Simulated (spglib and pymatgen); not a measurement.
TmPS in Pnma

Space group Pnma (No. 62); a = 5.2731 Å, b = 5.2524 Å, c = 16.5106 Å, α = β = γ = 90.00°

```tsv
atom	site	symmetry	x	y	z
Tm	4c	.m.	0.0159	0.7500	0.1384
Tm	4c	.m.	0.0134	0.2500	0.3538
P	8d	1	0.2908	0.0367	0.0027
S	4c	.m.	0.0145	0.7500	0.3110
S	4c	.m.	0.0100	0.2500	0.1847
```

Problem. Expand the sites to the full conventional cell.

Solution. 24 atoms, in fractional coordinates:

```tsv
atom	x	y	z
Tm	0.0159	0.7500	0.1384
Tm	0.4841	0.2500	0.6384
Tm	0.5159	0.7500	0.3616
Tm	0.9841	0.2500	0.8616
Tm	0.0134	0.2500	0.3538
Tm	0.4866	0.7500	0.8538
Tm	0.5134	0.2500	0.1462
Tm	0.9866	0.7500	0.6462
P	0.2092	0.5367	0.5027
P	0.2092	0.9633	0.5027
P	0.2908	0.0367	0.0027
P	0.2908	0.4633	0.0027
P	0.7092	0.5367	0.9973
P	0.7092	0.9633	0.9973
P	0.7908	0.0367	0.4973
P	0.7908	0.4633	0.4973
S	0.0145	0.7500	0.3110
S	0.4855	0.2500	0.8110
S	0.5145	0.7500	0.1890
S	0.9855	0.2500	0.6890
S	0.0100	0.2500	0.1847
S	0.4900	0.7500	0.6847
S	0.5100	0.2500	0.3153
S	0.9900	0.7500	0.8153
```

Coordinates from mp-1192180 of the Materials Project (computed, not measured). (spglib and pymatgen; tolerance 0.01 Å.)
